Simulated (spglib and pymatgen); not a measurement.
## TiOF: a form to analyse

TiOF: tetragonal, a = 2.8625 Å, b = 2.8625 Å, c = 3.9352 Å, α = 90.00°, β = 90.00°, γ = 90.00°.

Q: Give the spacings of the planes (230) and (1 3 -2) and the angle between them.

A: d(230) = 0.794 Å, d(1 3 -2) = 0.822 Å, angle between normals 28.8°; both lie in the zone [-6 4 3].

Q: Compute d for (021) and (1 -2 2) and their interplanar angle.

A: d(021) = 1.345 Å, d(1 -2 2) = 1.073 Å, angle between normals 121.2°; both lie in the zone [6 1 -2].

Q: Give the spacings of the planes (213) and (-1 3 2) and the angle between them.

A: d(213) = 0.916 Å, d(-1 3 2) = 0.822 Å, angle between normals 67.4°; both lie in the zone [-1 -1 1].

Structure: Materials Project mp-753657, relaxed with DFT. Analysis: spglib and pymatgen, 0.01 Å.
